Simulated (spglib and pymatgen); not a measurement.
Simulated powder pattern, Fe Kα, λ = 1.93735 Å (kinematic, ideal powder, no thermal factors, no anomalous dispersion; the 14 strongest lines at most, above 1 %, up to 2θ = 90°):

```tsv
2θ (°)	I/Imax (%)
20.42	9.8
29.57	8.3
39.56	32
41.53	6.3
41.92	80
44.92	100
57.19	50
60.48	44
73.11	4.9
73.39	33
78.15	10
83.36	3.6
85.20	17
88.02	34
```

Q: Which structure gives this pattern?
A. Lu(MnGe)2, I4/mmm (No. 139), a = b = 4.0160 Å, c = 10.8509 Å, α = β = γ = 90.00°
B. Er(MnGe)2, I4/mmm (No. 139), a = b = 4.0478 Å, c = 10.9294 Å, α = β = γ = 90.00°
C. Sm(MnGe)2, I4/mmm (No. 139), a = b = 4.1339 Å, c = 11.0814 Å, α = β = γ = 90.00°
D. Ce(MnGe)2, I4/mmm (No. 139), a = b = 4.1953 Å, c = 10.8951 Å, α = β = γ = 90.00°

A: B, Er(MnGe)2, I4/mmm (No. 139), a = b = 4.0478 Å, c = 10.9294 Å, α = β = γ = 90.00°

Other candidates: Lu(MnGe)2, DFT-relaxed, Materials Project mp-13405; Sm(MnGe)2, DFT-relaxed, Materials Project mp-20646; Ce(MnGe)2, DFT-relaxed, Materials Project mp-21089.

The structure is the DFT-relaxed one (GGA, GGA+U or r2SCAN) of Materials Project entry mp-4487. (spglib and pymatgen; tolerance 0.01 Å.)
